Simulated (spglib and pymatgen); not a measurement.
```cif
data_Pr2Ru8Sn12
_chemical_formula_sum 'Pr2 Sn12 Ru8'
_space_group_name_H-M_alt 'I-42m'
_space_group_IT_number 121
_space_group_name_Hall 'I -4 2'
_cell_length_a 6.92100
_cell_length_b 6.92100
_cell_length_c 9.81206
_cell_angle_alpha 90.000
_cell_angle_beta 90.000
_cell_angle_gamma 90.000
loop_
_atom_site_label
_atom_site_type_symbol
_atom_site_symmetry_multiplicity
_atom_site_Wyckoff_symbol
_atom_site_fract_x
_atom_site_fract_y
_atom_site_fract_z
_atom_site_occupancy
Pr1 Pr 2 b 0.00000 0.00000 0.50000 1
Sn1 Sn 8 i 0.17752 0.17752 0.20420 1
Sn2 Sn 4 c 0.00000 0.50000 0.00000 1
Ru1 Ru 8 i 0.32906 0.32906 0.42071 1
```

Question: Describe the stacking of atomic layers parallel to (100) and the surface mesh of an ideal cut.

Answer: Surface mesh 6.921 Å × 9.812 Å, angle 90.0°, area 67.91 Å². The stacking repeats (up to a lateral shift) every 3.460 Å. Layers (atoms within 0.1 Å grouped), per mesh:

```json
[
 {"layer": "1", "height (Å)": "0.02", "atoms": "Ru2 Sn2", "gap to next (Å)": "1.05"},
 {"layer": "2", "height (Å)": "1.07", "atoms": "Sn2 Ru2", "gap to next (Å)": "1.21"},
 {"layer": "3", "height (Å)": "2.28", "atoms": "Pr Sn2", "gap to next (Å)": "1.21"}
]
```

The structure is the DFT-relaxed one (GGA, GGA+U or r2SCAN) of Materials Project entry mp-1206351. By spglib and pymatgen, symprec 0.01 Å.
